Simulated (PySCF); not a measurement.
Gas-phase reaction: 2 BHCl2 = BCl3 + BH2Cl

Energies from PySCF, thermal terms from the rigid-rotor harmonic-oscillator model, ideal gas at 1 bar. † marks an energy on the PBE0/def2-TZVP geometry and frequencies. MP2 freezes the core. All species are closed-shell singlets. B3LYP is the form with VWN-RPA correlation. BH2Cl: computed as isolated molecules; such fragments, hydroxides, amides, oligomers or adducts are transient or little studied in the gas. MP2 isn't extrapolated to the basis-set limit.

B3LYP/def2-TZVP† gives ΔH°(298 K) = 19 kJ.

What do MP2/def2-TZVPP†, ωB97X-V/def2-TZVP†, PBE0/def2-QZVP† give?

MP2/def2-TZVPP†: 15 kJ; ωB97X-V/def2-TZVP†: 16 kJ; PBE0/def2-QZVP†: 18 kJ. For scale, ΔH°(298 K) is 19 kJ at this level, 16 kJ at ωB97M-V/def2-TZVP†, and runs from 15 to 27 kJ over the 20 levels computed.
